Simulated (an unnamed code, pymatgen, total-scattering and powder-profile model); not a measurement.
**Polymorphs of CrRhS₄ by powder diffraction**

Calculated pattern (pymatgen): kinematic powder X-ray diffraction, neutral independent atoms without anomalous dispersion, Lorentz-polarisation factor of an unpolarised beam without monochromator, no thermal factor.

Reference patterns for Cu Kα1 X-rays, λ = 1.54056 Å (the strongest 22 lines at most, each phase's strongest in the range = 100):

A. CrRhS4: Cmmm, a = 7.479 Å, b = 7.499 Å, c = 3.558 Å, 12 atoms in the cell, 4.71 g/cm³.

| 2θ (°) | d (Å) | I | hkl |
| --- | --- | --- | --- |
| 16.73 | 5.2953 | 30.9 | 110 |
| 23.71 | 3.7494 | 100.0 | 020 |
| 23.77 | 3.7393 | 93.7 | 200 |
| 25.00 | 3.5581 | 7.0 | 001 |
| 30.24 | 2.9533 | 86.0 | 111 |
| 33.83 | 2.6477 | 8.4 | 220 |
| 34.73 | 2.5809 | 8.8 | 021 |
| 34.77 | 2.5776 | 65.8 | 201 |
| 37.92 | 2.3707 | 30.8 | 130 |
| 42.52 | 2.1241 | 8.5 | 221 |
| 45.96 | 1.9729 | 78.0 | 131 |
| 46.03 | 1.9699 | 70.7 | 311 |
| 48.52 | 1.8747 | 21.7 | 040 |
| 48.66 | 1.8697 | 24.4 | 400 |

B. CrRhS4: P2/m, a = 5.574 Å, b = 3.369 Å, c = 5.874 Å, β = 110.11°, 6 atoms in the cell, 4.54 g/cm³.

| 2θ (°) | d (Å) | I | hkl |
| --- | --- | --- | --- |
| 16.05 | 5.5160 | 100.0 | 001 |
| 16.93 | 5.2341 | 7.1 | 100 |
| 18.92 | 4.6856 | 6.4 | 1 0 -1 |
| 26.43 | 3.3692 | 2.9 | 010 |
| 27.20 | 3.2758 | 2.7 | 101 |
| 31.00 | 2.8828 | 2.2 | 1 0 -2 |
| 31.08 | 2.8753 | 3.8 | 011 |
| 31.55 | 2.8330 | 34.9 | 110 |
| 32.41 | 2.7605 | 16.6 | 2 0 -1 |
| 38.29 | 2.3487 | 68.0 | 111 |
| 38.39 | 2.3428 | 33.7 | 2 0 -2 |
| 41.18 | 2.1904 | 15.7 | 1 1 -2 |
| 42.29 | 2.1353 | 2.2 | 2 1 -1 |
| 43.01 | 2.1011 | 6.8 | 201 |
| 49.53 | 1.8387 | 4.2 | 003 |
| 49.81 | 1.8292 | 5.1 | 2 0 -3 |

All phases are invented structures, not known compounds.

Simulated profile: kinematic lines, pseudo-Voigt shape with a Gaussian part from the instrument and a Lorentzian part 0.9λ/(D cos θ) + 4ε tan θ from the sample; no absorption or asymmetry.

The scan: Cu Kα1+Kα2 X-rays, λ = 1.5406 Å (Kα1); 10° to 45° in steps of 0.01°; instrument width H² = U tan²θ + V tan θ + W with U = 0.0273, V = -0.00231, W = 0.00551 deg²; strongest peak 30000 counts, Poisson noise, background 1 % of it at low angle. Picked peaks:

```tsv
2θ (°)	height
16.066	100.0
16.935	7.2
18.936	5.9
26.438	2.2
27.224	2.1
31.087	4.0
31.570	23.1
32.420	11.3
38.357	49.2
41.194	8.3
42.318	2.1
43.020	3.5
43.765	0.9
```

Each line has a Kα2 partner, which isn't picked apart here.

**Question.** Which of the listed phases is the sample?

B (CrRhS4, P2/m): its lines 001 (d = 5.516 Å) at 16.07°, 1 0 -1 (d = 4.686 Å) at 18.94°, 110 (d = 2.833 Å) at 31.57° and 1 1 -2 (d = 2.190 Å) at 41.19° stand free of the others.

The sample is form B alone (crystallites of 200 nm and microstrain 0.001).

Measured cost of this study's runs, whether or not they are used above (CrRhS4), all on 4 threads of Arm Neoverse V2, shared host:

| program | run | level | atoms | k-mesh | cutoff | runs | wall time |
| --- | --- | --- | --- | --- | --- | --- | --- |
| pymatgen | X-ray powder pattern | – | – | – | – | 2 | 1 s each |
| unnamed code | cell relaxation | PBEsol, spin-polarised | 6 | 5×5×7 | 420 eV | 1 | 20 s |
| unnamed code | cell relaxation | PBEsol, spin-polarised | 6 | 5×7×5 | 420 eV | 1 | 50 s |

[Logs are printed without paths, hosts, clocks, repeated set-up lines and the standing remarks that a program may print on its own settings, such as how far it seeks lower states.]

[A formula made up here can match a known compound.]
